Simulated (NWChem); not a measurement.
System meant: C4H4OS; SMILES C#C[C@@H]1OCS1

NWChem input:

```
start job
memory heap 200 mb stack 900 mb global 1100 mb
geometry units angstroms noautoz
  C      0.247467    -2.776581    -0.302622
  C      0.056561    -1.646737     0.078961
  C     -0.161464    -0.304272     0.584758
  O     -1.319844     0.339389     0.035246
  C     -0.706556     1.483610    -0.554686
  S      1.014437     1.019455    -0.046595
  H      0.416390    -3.765923    -0.663600
  H     -0.198839    -0.303950     1.680199
  H     -1.058477     2.415751    -0.099751
  H     -0.849142     1.509779    -1.640439
end
basis spherical
  * library def2-svp
end
dft
  odft
  mult 2
  xc b3lyp
  iterations 150
  mulliken
end
task dft energy
```

End of the output:

```
 Summary of "ao basis" -> "" (spherical)
 ------------------------------------------------------------------------------
       Tag                 Description            Shells   Functions and Types
 ---------------- ------------------------------  ------  ---------------------
 *                          def2-svp                  on all atoms

                                 NWChem DFT Module
                                 -----------------

 Summary of "ao basis" -> "ao basis" (spherical)
 ------------------------------------------------------------------------------
       Tag                 Description            Shells   Functions and Types
 ---------------- ------------------------------  ------  ---------------------
 C                          def2-svp                 6       14   3s2p1d
 O                          def2-svp                 6       14   3s2p1d
 S                          def2-svp                 8       18   4s3p1d
 H                          def2-svp                 3        5   2s1p

 Summary of "ao basis" -> "ao basis" (spherical)
 ------------------------------------------------------------------------------
       Tag                 Description            Shells   Functions and Types
 ---------------- ------------------------------  ------  ---------------------
 C                          def2-svp                 6       14   3s2p1d
 O                          def2-svp                 6       14   3s2p1d
 S                          def2-svp                 8       18   4s3p1d
 H                          def2-svp                 3        5   2s1p

  number of electrons :                   52
  multiplicity        :                    2
 ------------------------------------------------------------------------
  no. of electrons and multiplicity not compatible                  52
 ------------------------------------------------------------------------
 ------------------------------------------------------------------------
  current input line :
    25: task dft energy
 ------------------------------------------------------------------------
 ------------------------------------------------------------------------
 There is an error in the input file
 ------------------------------------------------------------------------
 For more information see the NWChem manual at https://nwchemgit.github.io

0: no. of electrons and multiplicity not compatible:Received an Error in Communication
```

Task: What is wrong, and how is it mended?

Result: The program refused the input. Cause: the multiplicity doesn't fit the number of electrons (an even count wants an odd multiplicity, and the reverse). This input runs:
```
start job
memory heap 200 mb stack 900 mb global 1100 mb
geometry units angstroms noautoz
  C      0.247467    -2.776581    -0.302622
  C      0.056561    -1.646737     0.078961
  C     -0.161464    -0.304272     0.584758
  O     -1.319844     0.339389     0.035246
  C     -0.706556     1.483610    -0.554686
  S      1.014437     1.019455    -0.046595
  H      0.416390    -3.765923    -0.663600
  H     -0.198839    -0.303950     1.680199
  H     -1.058477     2.415751    -0.099751
  H     -0.849142     1.509779    -1.640439
end
basis spherical
  * library def2-svp
end
dft
  xc b3lyp
  iterations 150
  mulliken
end
task dft energy
```
It converges to -627.83746 Ha (B3LYP/def2-SVP).
